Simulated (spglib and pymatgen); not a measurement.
Space group Pm-3m (No. 221); a = b = c = 4.081 Å, α = β = γ = 90.00°

| atom | site | symmetry | x | y | z |
|---|---|---|---|---|---|
| Sr | 1b | m-3m | 0.5000 | 0.5000 | 0.5000 |
| Mo | 1a | m-3m | 0.0000 | 0.0000 | 0.0000 |
| O | 3d | 4/mm.m | 0.0000 | 0.0000 | 0.5000 |

**Question.** Expand the sites to the full conventional cell.

**Answer.** 5 atoms, in fractional coordinates:

```csv
atom,x,y,z
Sr,0.5000,0.5000,0.5000
Mo,0.0000,0.0000,0.0000
O,0.0000,0.0000,0.5000
O,0.0000,0.5000,0.0000
O,0.5000,0.0000,0.0000
```

Coordinates from mp-18747 of the Materials Project (computed, not measured). (spglib and pymatgen; tolerance 0.01 Å.)
